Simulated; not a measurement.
## Current against voltage: C6, between Al atomic chains

Is the junction ohmic, and where does the voltage drop?

Calculated with an electronic-structure code; DFT PBE, plane waves, PAW; relaxation of a junction, electrodes held but for their tips, in the first sound run; inputs show where later runs differ.

**1. The starting structure**

The cell holds 40 atoms: 34 Al and 6 C. Cell: a = 6.000 Å, b = 6.000 Å, c = 101.273 Å, α = 90.0°, β = 90.0°, γ = 90.0°. Electrodes: Al atomic chain; the apex atoms were set 10.153 Å apart. Regions: lower lead, 17 atoms (17 Al); bridge, 6 atoms (6 C); upper lead, 17 atoms (17 Al). Vacuum lies along a, b and c.

**2. Relaxation of the scattering region**

The bridge and the electrodes' tips relax, while 30 atoms stay at the lead's spacing, so that the ends still repeat as a lead. The cutoff is set under the files' recommended one to save time.

input.yaml

```yaml
crystal:
  lattice:
    - [6.0, 0.0, 0.0]
    - [0.0, 6.0, 0.0]
    - [0.0, 0.0, 101.273]
  atoms:
    - { symbol: Al, position: [0.5, 0.5, 0.0] }
    - { symbol: Al, position: [0.5, 0.5, 0.023797063] }
    - { symbol: Al, position: [0.5, 0.5, 0.047594127] }
    - { symbol: Al, position: [0.5, 0.5, 0.07139119] }
    - { symbol: Al, position: [0.5, 0.5, 0.095188254] }
    - { symbol: Al, position: [0.5, 0.5, 0.118985317] }
    - { symbol: Al, position: [0.5, 0.5, 0.14278238] }
    - { symbol: Al, position: [0.5, 0.5, 0.166579444] }
    - { symbol: Al, position: [0.5, 0.5, 0.190376507] }
    - { symbol: Al, position: [0.5, 0.5, 0.21417357] }
    - { symbol: Al, position: [0.5, 0.5, 0.237970634] }
    - { symbol: Al, position: [0.5, 0.5, 0.261767697] }
    - { symbol: Al, position: [0.5, 0.5, 0.285564761] }
    - { symbol: Al, position: [0.5, 0.5, 0.309361824] }
    - { symbol: Al, position: [0.5, 0.5, 0.333158887] }
    - { symbol: Al, position: [0.5, 0.5, 0.356955951] }
    - { symbol: Al, position: [0.5, 0.5, 0.380753014] }
    - { symbol: C, position: [0.5, 0.5, 0.399232767] }
    - { symbol: C, position: [0.5, 0.5, 0.411575642] }
    - { symbol: C, position: [0.5, 0.5, 0.424708461] }
    - { symbol: C, position: [0.5, 0.5, 0.437051336] }
    - { symbol: C, position: [0.5, 0.5, 0.450184156] }
    - { symbol: C, position: [0.5, 0.5, 0.462527031] }
    - { symbol: Al, position: [0.5, 0.5, 0.481006784] }
    - { symbol: Al, position: [0.5, 0.5, 0.504803847] }
    - { symbol: Al, position: [0.5, 0.5, 0.52860091] }
    - { symbol: Al, position: [0.5, 0.5, 0.552397974] }
    - { symbol: Al, position: [0.5, 0.5, 0.576195037] }
    - { symbol: Al, position: [0.5, 0.5, 0.599992101] }
    - { symbol: Al, position: [0.5, 0.5, 0.623789164] }
    - { symbol: Al, position: [0.5, 0.5, 0.647586227] }
    - { symbol: Al, position: [0.5, 0.5, 0.671383291] }
    - { symbol: Al, position: [0.5, 0.5, 0.695180354] }
    - { symbol: Al, position: [0.5, 0.5, 0.718977417] }
    - { symbol: Al, position: [0.5, 0.5, 0.742774481] }
    - { symbol: Al, position: [0.5, 0.5, 0.766571544] }
    - { symbol: Al, position: [0.5, 0.5, 0.790368608] }
    - { symbol: Al, position: [0.5, 0.5, 0.814165671] }
    - { symbol: Al, position: [0.5, 0.5, 0.837962734] }
    - { symbol: Al, position: [0.5, 0.5, 0.861759798] }
kpoints:
  mp_grid: { grid: [1, 1, 1] }
scf:
  occupations: { method: fermi_dirac, width: 0.1 }
hamiltonian:
  xc: pbe
relax:
  constraints:
    - { sites: [0, 1, 2, 3, 4, 5, 6, 7, 8, 9, 10, 11, 12, 13, 14, 25, 26, 27, 28, 29, 30, 31, 32, 33, 34, 35, 36, 37, 38, 39] }
  f_tol: 0.07
  max_steps: 30
basis:
  ecutwfc: "340 eV"
```

Command:

```bash
$ dft run input.yaml --threads 8 --pin off --max-ram 16384MiB --backend cpu --events-out ev --progress --plain --runs-dir out
```

Numbers of over 12 decimals in the logs are rounded to 6 here.

The log of the run:

```text
Warning: basis.ecutwfc = 340 eV is below the records' recommended 420 eV, and the density's cutoff is lower with it unless basis.ecutrho_ratio is high enough to keep the records' density cutoff: compare with a run at a higher cutoff
Engine: dft, aarch64-unknown-linux-gnu
Pseudopotentials: kind: paw
Pseudopotential: Al, paw, valence charge 3, recommended cutoff 420 eV (normal), Al.paw
Pseudopotential: C, paw, valence charge 4, recommended cutoff 420 eV (normal), C.paw
Functional definition: PBE
  parameter kappa = 0.804
  parameter beta = 0.066725
  exchange = pbe_x(kappa = kappa, mu = beta*pi^2/3)
  correlation = pbe_c(beta = beta)
Crystal: 40 atoms, lattice volume = 3645.828 Å³
Basis set: ecut = 340 eV, 51661 PW (Γ), exchange–correlation on 80×80×1250 points (8 copies of the dense FFT grid, shifted against one another)
Bands: 103, of which v1, the nominal top of the filled ones, is band 63 counted from 1 (62 counted from 0)
Symmetry: 16 space group operations
Space group: P4/mmm (ITA 123), of the structure as read, at distance tolerance 1.5e-4 Å
k-points: 1
Non-local potential: Al, projectors of the file, l = 0: 2, l = 1: 2, l = 2: 1
Non-local potential: C, projectors of the file, l = 0: 2, l = 1: 2, l = 2: 1
PAW form: soft (Blöchl's): semilocal exchange-correlation on the pseudo side does not see the compensation charge
PAW one-centre angular grid: Al, 110 points (default); XC on 64 Gauss nodes
PAW one-centre angular grid: C, 110 points (default); XC on 64 Gauss nodes
Initial density: superposition of atomic densities (neutral atoms: chi_scale 0, normalization atom), corrected by the library's trained network
Initial wavefunctions: pseudopotential atomic-orbital guess
Functional: x = pbe(κ = 0.804, μ = 0.219515), c = pbe(β = 0.066725)
SCF iter   1: F=—  HF=-19703.192800 eV  |F-HF|=—  |Δ(HF+E_count)|=         —  Δρ=4.29e-3  dr2=3.09e1  ethr=1.77e-3  ⟨swp⟩=9.0  Hψ=540  notcnv=0
preconditioner: auto → LDOS  [metal: Δε(μ)=0.153 eV  Ē_g=4.413 eV  σ=0.100 eV  W_gap=0.36  n_scr=258 (ndim 8)  ℏωp=6.6 eV  f_vac=0.317  D(μ)=46.77/eV (n_scr^D=232)  β→1.0]
SCF iter   2: F=—  HF=-19702.835089 eV  |F-HF|=—  |Δ(HF+E_count)|=   3.58e-1  Δρ=1.93e-3  dr2=1.63e0  ethr=1.77e-3  ⟨swp⟩=6.0  Hψ=203  notcnv=0
SCF iter   3: F=—  HF=-19702.799420 eV  |F-HF|=—  |Δ(HF+E_count)|=   3.57e-2  Δρ=7.83e-4  dr2=1.72e-1  ethr=1.30e-3  ⟨swp⟩=2.0  Hψ=147  notcnv=0
SCF iter   4: F=—  HF=-19702.793896 eV  |F-HF|=—  |Δ(HF+E_count)|=   5.52e-3  Δρ=2.61e-4  dr2=1.53e-2  ethr=1.37e-4  ⟨swp⟩=1.0  Hψ=103  notcnv=0
SCF iter   5: F=—  HF=-19702.793470 eV  |F-HF|=—  |Δ(HF+E_count)|=   4.26e-4  Δρ=1.68e-4  dr2=6.48e-3  ethr=1.22e-5  ⟨swp⟩=2.0  Hψ=149  notcnv=0
SCF iter   6: F=—  HF=-19702.793356 eV  |F-HF|=—  |Δ(HF+E_count)|=   1.14e-4  Δρ=6.82e-5  dr2=6.46e-4  ethr=5.14e-6  ⟨swp⟩=2.0  Hψ=123  notcnv=0
SCF iter   7: F=-19702.793309 eV  HF=-19702.793346 eV  |F-HF|=3.67e-5  |Δ(HF+E_count)|=   1.03e-5  Δρ=1.64e-5  dr2=5.13e-5  ethr=7.94e-8  ⟨swp⟩=5.0  Hψ=400  notcnv=0
SCF 1 converged in 7 iterations: F = -19702.793309 eV  dr2 = 5.13e-5
  greatest PAW one-centre occupation: 0.700 electrons in one spin orbital (limit 2), on the C atom at site 21 (counted from 0), in its partial waves of l = 0
relax step   1: F+E_penalty+E_count = -19702.79330925 eV  Δ(F+E_penalty+E_count) = +0.000e0 eV  max|allowed force component| = 7.142e-1 eV/Å  Δτ_max = 0.0000 Å  (7 SCF iters, dr2 threshold 1.00e-4 eV, accepted)
Initial density: handed on by an earlier stage of this run
Initial wavefunctions: those handed on with the density
iter 1 solved again at ethr=1.04e-5 eV; its pass at ethr=3.10e-3 eV (dr2=1.31e-2 eV) is discarded
SCF iter   1: F=—  HF=-19702.803058 eV  |F-HF|=—  |Δ(HF+E_count)|=         —  Δρ=2.92e-4  dr2=1.23e-2  ethr=1.04e-5  ⟨swp⟩=1.0  Hψ=246  notcnv=0
preconditioner: auto → LDOS  [metal: Δε(μ)=0.109 eV  Ē_g=4.415 eV  σ=0.100 eV  W_gap=0.26  n_scr=258 (ndim 8)  ℏωp=6.6 eV  f_vac=0.378  D(μ)=52.58/eV (n_scr^D=292)  β→1.0]
SCF iter   2: F=—  HF=-19702.801899 eV  |F-HF|=—  |Δ(HF+E_count)|=   1.16e-3  Δρ=1.72e-4  dr2=2.00e-3  ethr=9.79e-6  ⟨swp⟩=2.0  Hψ=145  notcnv=0
SCF iter   3: F=—  HF=-19702.801594 eV  |F-HF|=—  |Δ(HF+E_count)|=   3.05e-4  Δρ=3.00e-5  dr2=2.96e-4  ethr=1.59e-6  ⟨swp⟩=2.0  Hψ=146  notcnv=0
SCF iter   4: F=-19702.801578 eV  HF=-19702.801585 eV  |F-HF|=6.79e-6  |Δ(HF+E_count)|=   9.56e-6  Δρ=7.92e-6  dr2=9.98e-6  ethr=2.53e-8  ⟨swp⟩=4.0  Hψ=336  notcnv=0
SCF 2 converged in 4 iterations: F = -19702.801578 eV  dr2 = 9.98e-6
  greatest PAW one-centre occupation: 0.699 electrons in one spin orbital (limit 2), on the C atom at site 21 (counted from 0), in its partial waves of l = 0
relax step   2: F+E_penalty+E_count = -19702.80157790 eV  Δ(F+E_penalty+E_count) = -8.269e-3 eV  max|allowed force component| = 2.968e-1 eV/Å  Δτ_max = 0.0051 Å  (4 SCF iters, dr2 threshold 3.19e-5 eV, accepted)
SCF iter   1: F=—  HF=-19702.805595 eV  |F-HF|=—  |Δ(HF+E_count)|=         —  Δρ=2.83e-4  dr2=1.99e-2  ethr=1.51e-4  ⟨swp⟩=2.0  Hψ=223  notcnv=0
preconditioner: auto → LDOS  [metal: Δε(μ)=0.106 eV  Ē_g=4.415 eV  σ=0.100 eV  W_gap=0.26  n_scr=258 (ndim 8)  ℏωp=6.6 eV  f_vac=0.378  D(μ)=52.70/eV (n_scr^D=292)  β→1.0]
SCF iter   2: F=—  HF=-19702.804486 eV  |F-HF|=—  |Δ(HF+E_count)|=   1.11e-3  Δρ=1.62e-4  dr2=1.71e-3  ethr=1.58e-5  ⟨swp⟩=2.0  Hψ=157  notcnv=0
SCF iter   3: F=—  HF=-19702.804054 eV  |F-HF|=—  |Δ(HF+E_count)|=   4.31e-4  Δρ=3.65e-5  dr2=2.98e-4  ethr=1.35e-6  ⟨swp⟩=2.0  Hψ=146  notcnv=0
SCF iter   4: F=—  HF=-19702.804041 eV  |F-HF|=—  |Δ(HF+E_count)|=   1.39e-5  Δρ=1.27e-5  dr2=3.84e-5  ethr=2.36e-7  ⟨swp⟩=1.0  Hψ=103  notcnv=0
SCF iter   5: F=-19702.804038 eV  HF=-19702.804039 eV  |F-HF|=1.13e-6  |Δ(HF+E_count)|=   1.17e-6  Δρ=4.15e-6  dr2=2.04e-6  ethr=4.37e-9  ⟨swp⟩=5.0  Hψ=317  notcnv=0
SCF 3 converged in 5 iterations: F = -19702.804038 eV  dr2 = 2.04e-6
  greatest PAW one-centre occupation: 0.698 electrons in one spin orbital (limit 2), on the C atom at site 21 (counted from 0), in its partial waves of l = 0
relax step   3: F+E_penalty+E_count = -19702.80403824 eV  Δ(F+E_penalty+E_count) = -2.460e-3 eV  max|allowed force component| = 4.191e-2 eV/Å  Δτ_max = 0.0092 Å  (5 SCF iters, dr2 threshold 5.50e-6 eV, accepted)
iter 1 solved again at ethr=4.32e-9 eV; its pass at ethr=3.10e-3 eV (dr2=5.44e-6 eV) is discarded
SCF iter   1: F=—  HF=-19702.804082 eV  |F-HF|=—  |Δ(HF+E_count)|=         —  Δρ=4.63e-6  dr2=5.50e-6  ethr=4.32e-9  ⟨swp⟩=2.0  Hψ=298  notcnv=0
preconditioner: auto → LDOS  [metal: Δε(μ)=0.108 eV  Ē_g=4.414 eV  σ=0.100 eV  W_gap=0.26  n_scr=258 (ndim 8)  ℏωp=6.6 eV  f_vac=0.378  D(μ)=52.60/eV (n_scr^D=292)  β→1.0]
SCF iter   2: F=—  HF=-19702.804040 eV  |F-HF|=—  |Δ(HF+E_count)|=   4.26e-5  Δρ=3.06e-6  dr2=2.03e-6  ethr=4.32e-9  ⟨swp⟩=2.0  Hψ=181  notcnv=0
SCF iter   3: F=—  HF=-19702.804039 eV  |F-HF|=—  |Δ(HF+E_count)|=   4.30e-7  Δρ=1.57e-6  dr2=6.64e-7  ethr=1.61e-9  ⟨swp⟩=1.0  Hψ=103  notcnv=0
SCF iter   4: F=—  HF=-19702.804039 eV  |F-HF|=—  |Δ(HF+E_count)|=   3.52e-8  Δρ=9.44e-7  dr2=1.46e-7  ethr=5.27e-10  ⟨swp⟩=1.0  Hψ=103  notcnv=0
SCF iter   5: F=-19702.804039 eV  HF=-19702.804039 eV  |F-HF|=7.97e-8  |Δ(HF+E_count)|=   2.29e-9  Δρ=3.79e-7  dr2=8.05e-8  ethr=7.94e-11  ⟨swp⟩=4.0  Hψ=303  notcnv=0
SCF 4 converged in 5 iterations: F = -19702.804039 eV  dr2 = 8.05e-8
relax step   4: F+E_penalty+E_count = -19702.80403924 eV  Δ(F+E_penalty+E_count) = -9.979e-7 eV  max|allowed force component| = 4.241e-2 eV/Å  Δτ_max = 0.0000 Å  (5 SCF iters, accepted)
SCF converged after 5 iterations
Free energy (F): -19702.804039 eV
Harris-Foulkes:  -19702.804039 eV  (|F-HF|=7.97e-8)
Internal energy: -19701.073456 eV  (E = F + TS)
E sigma→0 (E₀):  -19701.938747 eV
Entropy (-TS):   -1.730584 eV (-43.265 meV/atom)
Fermi energy:    -1.754593 eV
--- Per-component energies (eV) ---
  E_band       = -741.121606
  E_kinetic    = 1194.202634
  E_local      = -27003.221988  (includes V_loc(G=0)·N_el)
  E_nonlocal   = 549.350551
  E_hartree    = 12943.116606
  E_xc         = -1535.529590
  E_vxc        = -1198.998977  (∫ρ·V_xc dr)
  E_paw        = -16489.155854  (= ΣΔE_a)
  E_vpaw       = -168.739947  (= ΣTr[D̂ρ^β])
  E_aug_tail   = -0.000016  (compensation charges beyond the density's cutoff)
  E_ewald      = 10640.164202
  E_smearing   = -1.730584  (= −TS)
  E_closure    = 0.000000  (closes the sum)
  Σ components = -19702.804039   (vs F -19702.804039, Δ=0.00e0)
--- Forces (eV/Å), atoms counted from 1 ---
  atom   1  Al    -0.00000000     0.00000000    -1.88728501
  atom   2  Al     0.00000000     0.00000000     1.26115393
  atom   3  Al     0.00000000    -0.00000000     0.19971950
  atom   4  Al    -0.00000000     0.00000000     0.12381291
  atom   5  Al    -0.00000000    -0.00000000     0.12526367
  atom   6  Al    -0.00000000    -0.00000000     0.05702482
  atom   7  Al     0.00000000     0.00000000     0.02318017
  atom   8  Al    -0.00000000     0.00000000     0.01983852
  atom   9  Al     0.00000000     0.00000000     0.01285222
  atom  10  Al     0.00000000    -0.00000000     0.00544663
  atom  11  Al     0.00000000     0.00000000     0.01274059
  atom  12  Al     0.00000000    -0.00000000     0.02047103
  atom  13  Al    -0.00000000    -0.00000000    -0.00428986
  atom  14  Al    -0.00000000     0.00000000     0.04262641
  atom  15  Al     0.00000000     0.00000000     0.24518730
  atom  16  Al    -0.00000000     0.00000000     0.00119906
  atom  17  Al     0.00000000     0.00000000    -0.01654418
  atom  18  C     -0.00000000     0.00000000    -0.00593397
  atom  19  C      0.00000000     0.00000000     0.04241412
  atom  20  C     -0.00000000     0.00000000    -0.03330826
  atom  21  C     -0.00000000     0.00000000     0.03330826
  atom  22  C      0.00000000     0.00000000    -0.04241412
  atom  23  C     -0.00000000     0.00000000     0.00593397
  atom  24  Al     0.00000000     0.00000000     0.01654418
  atom  25  Al    -0.00000000     0.00000000    -0.00119906
  atom  26  Al     0.00000000     0.00000000    -0.24518730
  atom  27  Al    -0.00000000     0.00000000    -0.04262641
  atom  28  Al    -0.00000000    -0.00000000     0.00428986
  atom  29  Al     0.00000000     0.00000000    -0.02047103
  atom  30  Al     0.00000000     0.00000000    -0.01274059
  atom  31  Al     0.00000000    -0.00000000    -0.00544663
  atom  32  Al     0.00000000     0.00000000    -0.01285222
  atom  33  Al     0.00000000    -0.00000000    -0.01983852
  atom  34  Al     0.00000000     0.00000000    -0.02318017
  atom  35  Al    -0.00000000    -0.00000000    -0.05702482
  atom  36  Al    -0.00000000     0.00000000    -0.12526367
  atom  37  Al    -0.00000000     0.00000000    -0.12381291
  atom  38  Al     0.00000000     0.00000000    -0.19971950
  atom  39  Al     0.00000000     0.00000000    -1.26115393
  atom  40  Al    -0.00000000     0.00000000     1.88728501
  max |Σ_I F_I| component: 2.22e-16 eV/Å
--- Relaxed structure (4 steps of the walk, 4 accepted, 0 SCFs on fresh bases) ---
  F+E_penalty+E_count = -19702.80403924 eV   max|allowed force component| = 4.241e-2 eV/Å
  atoms:
    - { symbol: Al, position: [0.5, 0.5, -1.2500001181706134e-10] }
    - { symbol: Al, position: [0.5, 0.5, 0.023797] }
    - { symbol: Al, position: [0.5, 0.5, 0.047594] }
    - { symbol: Al, position: [0.5, 0.5, 0.071391] }
    - { symbol: Al, position: [0.5, 0.5, 0.095188] }
    - { symbol: Al, position: [0.5, 0.5, 0.118985] }
    - { symbol: Al, position: [0.5, 0.5, 0.142782] }
    - { symbol: Al, position: [0.5, 0.5, 0.166579443875] }
    - { symbol: Al, position: [0.5, 0.5, 0.190376506875] }
    - { symbol: Al, position: [0.5, 0.5, 0.214174] }
    - { symbol: Al, position: [0.5, 0.5, 0.237971] }
    - { symbol: Al, position: [0.5, 0.5, 0.261768] }
    - { symbol: Al, position: [0.5, 0.5, 0.285565] }
    - { symbol: Al, position: [0.5, 0.5, 0.309361823875] }
    - { symbol: Al, position: [0.5, 0.5, 0.333159] }
    - { symbol: Al, position: [0.5, 0.5, 0.356954] }
    - { symbol: Al, position: [0.5, 0.5, 0.380895] }
    - { symbol: C, position: [0.5, 0.5, 0.399164] }
    - { symbol: C, position: [0.5, 0.5, 0.411568] }
    - { symbol: C, position: [0.5, 0.5, 0.424695] }
    - { symbol: C, position: [0.5, 0.5, 0.437065] }
    - { symbol: C, position: [0.5, 0.5, 0.450192] }
    - { symbol: C, position: [0.5, 0.5, 0.462596] }
    - { symbol: Al, position: [0.5, 0.5, 0.480865] }
    - { symbol: Al, position: [0.5, 0.5, 0.504805] }
    - { symbol: Al, position: [0.5, 0.5, 0.528601] }
    - { symbol: Al, position: [0.5, 0.5, 0.552398] }
    - { symbol: Al, position: [0.5, 0.5, 0.576195] }
    - { symbol: Al, position: [0.5, 0.5, 0.599992100875] }
    - { symbol: Al, position: [0.5, 0.5, 0.623789163875] }
    - { symbol: Al, position: [0.5, 0.5, 0.647586] }
    - { symbol: Al, position: [0.5, 0.5, 0.671383] }
    - { symbol: Al, position: [0.5, 0.5, 0.695180] }
    - { symbol: Al, position: [0.5, 0.5, 0.718977417375] }
    - { symbol: Al, position: [0.5, 0.5, 0.742774] }
    - { symbol: Al, position: [0.5, 0.5, 0.766572] }
    - { symbol: Al, position: [0.5, 0.5, 0.790369] }
    - { symbol: Al, position: [0.5, 0.5, 0.814166] }
    - { symbol: Al, position: [0.5, 0.5, 0.837963] }
    - { symbol: Al, position: [0.5, 0.5, 0.861760] }
```

Elapsed: 23 s, on 8 threads of Arm Neoverse N1, shared host; peak memory 1.7 GiB; 2.7 min of CPU time.

Relaxation path:

| step | energy less that of the first step (eV) | largest force component (eV/Å) |
| --- | --- | --- |
| 1 | 0.0000 | 0.7142 |
| 2 | -0.0083 | 0.2968 |
| 3 | -0.0107 | 0.0419 |
| 4 | -0.0107 | 0.0424 |

Forces are held to the 16 operations that the run works with; a distortion that breaks them can't arise in this run.

The atoms that moved most (Å):

```
atom     dx     dy      dz  length
Al24  0.000  0.000  -0.014   0.014
Al17  0.000  0.000   0.014   0.014
 C18  0.000  0.000  -0.007   0.007
 C23  0.000  0.000   0.007   0.007
```

The relaxed structure:

```cif
data_structure
_symmetry_space_group_name_H-M 'P 1'
_symmetry_Int_Tables_number 1
_cell_length_a 6.0000
_cell_length_b 6.0000
_cell_length_c 101.2730
_cell_angle_alpha 90.000
_cell_angle_beta 90.000
_cell_angle_gamma 90.000
_cell_volume 3645.83
loop_
_atom_site_label
_atom_site_type_symbol
_atom_site_fract_x
_atom_site_fract_y
_atom_site_fract_z
_atom_site_occupancy
Al1 Al 0.50000 0.50000 0.00000 1
Al2 Al 0.50000 0.50000 0.02380 1
Al3 Al 0.50000 0.50000 0.04759 1
Al4 Al 0.50000 0.50000 0.07139 1
Al5 Al 0.50000 0.50000 0.09519 1
Al6 Al 0.50000 0.50000 0.11899 1
Al7 Al 0.50000 0.50000 0.14278 1
Al8 Al 0.50000 0.50000 0.16658 1
Al9 Al 0.50000 0.50000 0.19038 1
Al10 Al 0.50000 0.50000 0.21417 1
Al11 Al 0.50000 0.50000 0.23797 1
Al12 Al 0.50000 0.50000 0.26177 1
Al13 Al 0.50000 0.50000 0.28556 1
Al14 Al 0.50000 0.50000 0.30936 1
Al15 Al 0.50000 0.50000 0.33316 1
Al16 Al 0.50000 0.50000 0.35695 1
Al17 Al 0.50000 0.50000 0.38089 1
C18 C 0.50000 0.50000 0.39916 1
C19 C 0.50000 0.50000 0.41157 1
C20 C 0.50000 0.50000 0.42469 1
C21 C 0.50000 0.50000 0.43706 1
C22 C 0.50000 0.50000 0.45019 1
C23 C 0.50000 0.50000 0.46260 1
Al24 Al 0.50000 0.50000 0.48086 1
Al25 Al 0.50000 0.50000 0.50481 1
Al26 Al 0.50000 0.50000 0.52860 1
Al27 Al 0.50000 0.50000 0.55240 1
Al28 Al 0.50000 0.50000 0.57620 1
Al29 Al 0.50000 0.50000 0.59999 1
Al30 Al 0.50000 0.50000 0.62379 1
Al31 Al 0.50000 0.50000 0.64759 1
Al32 Al 0.50000 0.50000 0.67138 1
Al33 Al 0.50000 0.50000 0.69518 1
Al34 Al 0.50000 0.50000 0.71898 1
Al35 Al 0.50000 0.50000 0.74277 1
Al36 Al 0.50000 0.50000 0.76657 1
Al37 Al 0.50000 0.50000 0.79037 1
Al38 Al 0.50000 0.50000 0.81417 1
Al39 Al 0.50000 0.50000 0.83796 1
Al40 Al 0.50000 0.50000 0.86176 1
```

Numbers from this step:

- energy at zero smearing: -19701.9387 eV

The largest force component on a free atom ends at 0.042 eV/Å, under the limit of 0.07. The apex atoms end 10.12 Å apart, and their nearest bridge atoms lie at 1.85 Å (Al–C) and 1.85 Å (Al–C).

(Continued in part 2 of 2.)

[Logs are printed without paths, hosts, clocks, repeated set-up lines and the standing remarks that a program may print on its own settings, such as how far it seeks lower states.]

[Hosts, paths, dates, database ids (printed as entryN), source tags and the programs' standing remarks are cut or masked in the printed files.]
